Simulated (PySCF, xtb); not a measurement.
C5H6O2, SMILES C=CO[C@@H]1C=CO1. Other conformers were not sampled.

Harmonic wavenumbers (cm⁻¹) from GFN2-xTB (xtb 6.7.1) at its own minimum, in rising order: 80, 161, 173, 276, 388, 550, 621, 660, 694, 832, 843, 902, 914, 956, 987, 992, 1027, 1052, 1129, 1152, 1214, 1234, 1277, 1306, 1394, 1636, 1709, 2865, 3077, 3133, 3149, 3165, 3220.

Question: What does PBE-D3(BJ)/def2-SVP (PySCF) give at its own minimum? (An estimate is asked for; the answer gives what the named calculation found.)

Answer: 103, 170, 183, 301, 388, 554, 607, 658, 695, 765, 814, 873, 918, 933, 948, 961, 1026, 1056, 1151, 1169, 1217, 1279, 1307, 1341, 1367, 1591, 1655, 2967, 3105, 3131, 3148, 3209, 3233. Paired by order, the mean absolute difference is 24 cm⁻¹ and the zero-point energies are 61.1 and 61.2 kcal/mol.
